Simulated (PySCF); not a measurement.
Gas-phase reaction: GeHF3 = GeF3 + H

Energies from PySCF, thermal terms from the rigid-rotor harmonic-oscillator model, ideal gas at 1 bar. † marks an energy on the PBE0/def2-TZVP geometry and frequencies; other levels use their own. 6-31G* has spherical d functions here. Open shells (unrestricted): GeF3 (multiplicity 2), H (multiplicity 2); the rest are closed-shell singlets. B3LYP is the form with VWN-RPA correlation. Ge: all electrons, no relativistic terms. GeHF3, GeF3: computed as isolated molecules; such fragments, hydroxides, amides, oligomers or adducts are transient or little studied in the gas.

PBE/def2-SVP gives ΔH°(298 K) = 337 kJ.

### Question
What do HF/6-31G*, B3LYP/6-31G*, PBE/def2-TZVP† give?

### Answer
HF/6-31G*: 290 kJ; B3LYP/6-31G*: 348 kJ; PBE/def2-TZVP†: 333 kJ. For scale, ΔH°(298 K) is 337 kJ at this level, 359 kJ at ωB97M-V/def2-TZVP†, and runs from 290 to 378 kJ over the 20 levels computed († marks an energy on the PBE0/def2-TZVP geometry).
